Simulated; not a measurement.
Input:

Input for the program:
```yaml
crystal:
  periodic: [false, false, false]
  atoms:
    - {symbol: Hf, position_ang: [0.44229397, 0.32964827, -0.07558082]}
    - {symbol: O, position_ang: [-0.99669799, -0.67365197, 0.20069557]}
    - {symbol: Cl, position_ang: [-1.03212359, 1.79056848, -1.13068059]}
    - {symbol: Cl, position_ang: [1.50679655, -1.41751427, 1.05739619]}
basis:
  gaussian:
    orbitals: def2-TZVP
hamiltonian:
  xc: b3lyp
  dispersion: d3bj
total_charge: 1
magnetization: {spin_polarized: true, initial_magnetization: 1}
relax: {f_tol: 0.002, max_steps: 150}
```

**Question.** Which total energy does the run end on?

**Answer.** -1043.57057 Eh (B3LYP-D3(BJ)/def2-TZVP). The basis has 145 functions.

The spin state was set by rule; other spins were not relaxed.
